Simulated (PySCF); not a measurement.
Gas-phase reaction: 3 C4H6 (butadiene) ⇌ 2 C3H6 (cyclic) + 6 CH

Energies from PySCF, thermal terms from the rigid-rotor harmonic-oscillator model, ideal gas at 1 bar. 'Table' is the NASA 1993 thermochemical table (part measured, part estimated). † marks an energy on the PBE0/def2-TZVP geometry and frequencies; other levels use their own. Open shells (unrestricted): CH (multiplicity 2); the rest are closed-shell singlets. Spin-orbit splitting is ignored; it lowers the true energy and changes the entropy of CH. The table's entry may be an old estimate for CH (not checked at source). Warning, spin contamination: CH (PBE/def2-SVP, r2SCAN/def2-TZVP†).

PBE/def2-SVP gives ΔH°(298 K) = 3554.0 kJ.

Question: What does r2SCAN/def2-TZVP† give, and where does the table lie?

Answer: r2SCAN/def2-TZVP†: 3386.4 kJ. Table: 3360.6 kJ.
